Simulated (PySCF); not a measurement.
The scaffold HS-X carries different groups X. All species are isolated molecules in the gas phase. One relaxed conformer stands for each flexible species; it need not be the lowest. Strings in code marks are SMILES.

All values below come from PBE-D3(BJ)/def2-TZVP // B3LYP-D3(BJ)/def2-TZVP (PySCF). All candidates: neutral, multiplicity 1. Excitations are Tamm–Dancoff values on a coarser integration grid. The basis has no diffuse functions, so Rydberg states are missing or too high.

```json
{
  "T1 excitation (TDA)": "5.27 eV",
  "HOMO–LUMO gap": "5.63 eV",
  "HOMO": "-6.80 eV"
}
```

**Question.** Say which member has these values.
A. `CC(=O)S` (O–C–S–H torsion 180°)
B. `O=C(O)S` (S–C–O–H torsion 180°, O–C–S–H torsion 0°)
C. `OS` (H–O–S–H torsion 91°)
D. `CC(C)(C)S` (C–C–S–H torsion 180°)

**Answer.** B, `O=C(O)S` (S–C–O–H torsion 180°, O–C–S–H torsion 0°). The others give `CC(=O)S` (O–C–S–H torsion 180°): 4.19 eV, 4.53 eV, -6.31 eV; `CC(C)(C)S` (C–C–S–H torsion 180°): 4.65 eV, 4.95 eV, -5.45 eV; `OS` (H–O–S–H torsion 91°): 3.41 eV, 3.90 eV, -5.75 eV
